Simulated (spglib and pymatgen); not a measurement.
Simulated powder pattern, Co Kα, λ = 1.79026 Å (kinematic, ideal powder, no thermal factors, no anomalous dispersion; the 14 strongest lines at most, above 1 %, up to 2θ = 90°):

```
2θ (°)  I/Imax (%)
------  ----------
17.31           16
28.46           88
33.50          100
44.52           18
50.39           36
53.69           48
58.89           49
61.88          5.8
66.68           15
69.48           13
76.72          4.8
81.13           23
83.75           21
88.09          7.6
```

Q: Which structure gives this pattern?
A. Hg3(SF)2, I2₁3 (No. 199), a = b = c = 8.1908 Å, α = β = γ = 90.00°
B. Cr5InS8, Cm (No. 8), a = 18.0390 Å, b = 3.4745 Å, c = 8.6860 Å, α = γ = 90.00°, β = 105.35°
C. Cr2HgS4, Fd-3m, origin choice 1 (No. 227), a = b = c = 10.3005 Å, α = β = γ = 90.00°
D. CrAgS2, R3m, hexagonal axes (No. 160), a = b = 3.5297 Å, c = 20.3490 Å, α = β = 90.00°, γ = 120.00°

A: C, Cr2HgS4, Fd-3m, origin choice 1 (No. 227), a = b = c = 10.3005 Å, α = β = γ = 90.00°

Other candidates: Hg3(SF)2, DFT-relaxed, Materials Project mp-7580; Cr5InS8, DFT-relaxed, Materials Project mp-1226160; CrAgS2, DFT-relaxed, Materials Project mp-4182.

Structure: Materials Project mp-15973, relaxed with DFT. (spglib and pymatgen; tolerance 0.01 Å.)
